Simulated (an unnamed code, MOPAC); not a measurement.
Scan of H6, lowest singlet found (which spin is the ground state isn't settled by this scan): linear chain of 6 equally spaced H atoms, symmetric stretch. Scanned: H-H spacing.

MRCISD+Q/aug-cc-pVDZ = FIC MRCISD+Q on CASSCF(6,6)/aug-cc-pVDZ, frozen core run with the unnamed code; AM1, restricted, heats of formation (MOPAC); UKS-PBE/aug-cc-pVDZ = unrestricted PBE/aug-cc-pVDZ (unnamed code).

Energies in kcal/mol, each method relative to its own lowest point.

```tsv
r / Å	MRCISD+Q/aug-cc-pVDZ	AM1	UKS-PBE/aug-cc-pVDZ
0.63	181.6	___	182.5
0.70	90.6	44.5	92.2
0.77	38.0	12.2	39.5
0.84	10.6	0.0	11.7
0.90	0.9	1.6	1.5
0.96	0.0	11.4	0.0
1.03	6.5	___	6.0
1.12	22.3	___	21.6
1.23	47.9	___	47.6
1.35	78.4	147.5	79.9
1.53	122.5	213.5	128.8
1.71	159.7	274.1	170.0
1.98	199.2	___	213.6
2.25	221.7	415.9	236.9
2.61	—	475.9	—
3.06	—	523.9	—
```

Problem. What belongs in the gaps?

Solution. 
- 0.63, AM1: 103.1
- 1.03, AM1: 29.8
- 1.12, AM1: 60.0
- 1.23, AM1: 101.5
- 1.98, AM1: 353.2

A dash means that the run gave no value there, or that the column was ended at a point which the program doubted or which failed a test of continuity chosen for this set; such a test can also cut sound points.

The unrestricted determinant behind UKS-PBE/aug-cc-pVDZ is spin-contaminated on part of the scan (<S²> up to 2.9, against 0.00 for the pure state).
